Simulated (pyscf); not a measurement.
Thermochemistry of product channels of `[CH][CH3]` [singlet] on the singlet surface, in kJ/mol, from ωB97M-D3(BJ)/def2-TZVP energies (ideal gas, 1 atm, RRHO with modes under 100 cm⁻¹ raised to 100, one conformer, R ln 2 for rigid chiral ones). Single points on ωB97X-D3(BJ)/def2-SVP structures (PySCF, gas phase).

```tsv
products	ΔE	ΔH(298 K)	ΔG(600 K)	ΔG(1200 K)
`[CH]#[CH]` + `[H][H]`	-98.2	-116.4	-171.7	-233.6
`[C]=[CH2]` [singlet] + `[H][H]`	+75.0	+48.7	-21.0	-96.8
```

The channel to :C=CH₂ [singlet] + H₂ turns favourable between 298 and 1200 K (ΔG from +15.3 kJ/mol to -96.8 kJ/mol).

These are energies of the channels, which say nothing of barriers. :HC–CH₃ [singlet] lies 312.0 kJ/mol over its isomer H₂C=CH₂, and others may lie lower still (electronic energy, ωB97M-D3(BJ)). A restricted singlet here is unstable towards spin polarisation, as is usual where a triplet lies low; its energy is less safe.
